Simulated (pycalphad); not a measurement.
Computed with pycalphad from the COST 507 light-alloy database (1999), at 1 atm. These are 1990s assessments: newer ones move some temperatures and phases. Amounts are mole fractions of atoms.

Problem. Give the equilibrium state of Al-11.68Sn (at.%) at 307 °C.

Solution. FCC_A1, fraction 0.877, with 0.02 Sn at.%; LIQUID, fraction 0.123, with 95.2 Sn at.%.

Problem. Give the equilibrium state of Al-11.68Sn (at.%) at 187 °C.

Solution. 
```
T = 460.00 K, P = 101325 Pa, N = 1 mol of atoms
G = -15205 J/mol, H = 4197 J/mol, S = 42.18 J/(mol K)  (SER reference)
chemical potentials (J/mol): Al -13961, Sn -24613
phase             fraction      x(Al)      x(Sn)
FCC_A1              0.8825     1.0000   1.29e-05
BCT_A5              0.1175     0.0058     0.9942
```

FCC_A1 is fcc; BCT_A5 is bct (Sn).
